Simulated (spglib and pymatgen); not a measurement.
CrCoSi structure problem

CrCoSi: orthorhombic, a = 5.7556 Å, b = 3.6007 Å, c = 6.7172 Å, α = 90.00°, β = 90.00°, γ = 90.00°.

**Question.** Compute d for (-2 3 1) and (031) and their interplanar angle.

**Answer.** d(-2 3 1) = 1.093 Å, d(031) = 1.182 Å, angle between normals 22.3°; both lie in the zone [0 1 -3].

**Question.** Compute d for (3 -2 3) and (2 -1 2) and their interplanar angle.

**Answer.** d(3 -2 3) = 1.133 Å, d(2 -1 2) = 1.868 Å, angle between normals 7.7°; both lie in the zone [-1 0 1].

**Question.** Give the spacings of the planes (322) and (-1 3 -1) and the angle between them.

**Answer.** d(322) = 1.223 Å, d(-1 3 -1) = 1.157 Å, angle between normals 62.4°; both lie in the zone [-8 1 11].

Coordinates from mp-1095673 of the Materials Project (computed, not measured). By spglib and pymatgen, symprec 0.01 Å.
